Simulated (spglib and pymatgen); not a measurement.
```
ZrPRu
1.0
    6.45438     0.00000     0.00000
   -3.22719     5.58966     0.00000
    0.00000     0.00000     3.80105
Zr P Ru
3 3 3
Cartesian
  1.34229   2.32491   0.00000
 -1.88490   3.26475   0.00000
  3.76981   0.00000   0.00000
  3.22719   1.86322   1.90053
  0.00000   3.72644   1.90053
  0.00000   0.00000   0.00000
  2.43850   4.22360   1.90053
 -0.78869   1.36606   1.90053
  1.57739   0.00000   1.90053
```

Compute the reciprocal basis b1, b2, b3 (a_i·b_j = 2π δ_ij).

rows in 1/Å:
```
0.9735  0.5620  0.0000
0.0000  1.1241  0.0000
0.0000  0.0000  1.6530
```

Zone volume 1.809 Å⁻³.

Reduce the Γ-centred 4×4×6 Monkhorst–Pack mesh by symmetry and time reversal: how many points are left?

16 of 96.

Which high-symmetry points and path would a band plot use?

This is not unique; one that fits is the path of Hinuma et al. (seekpath, lattice type hP2): Γ–M, M–K, K–Γ, Γ–A, A–L, L–H, H–A, L–M, H–K.

| point | k1 | k2 | k3 |
|---|---|---|---|
| Γ | 0.0000 | 0.0000 | 0.0000 |
| M | 0.5000 | 0.0000 | 0.0000 |
| K | 0.3333 | 0.3333 | 0.0000 |
| A | 0.0000 | 0.0000 | 0.5000 |
| L | 0.5000 | 0.0000 | 0.5000 |
| H | 0.3333 | 0.3333 | 0.5000 |

Structure: Materials Project mp-1178620, relaxed with DFT. By spglib and pymatgen, symprec 0.01 Å.
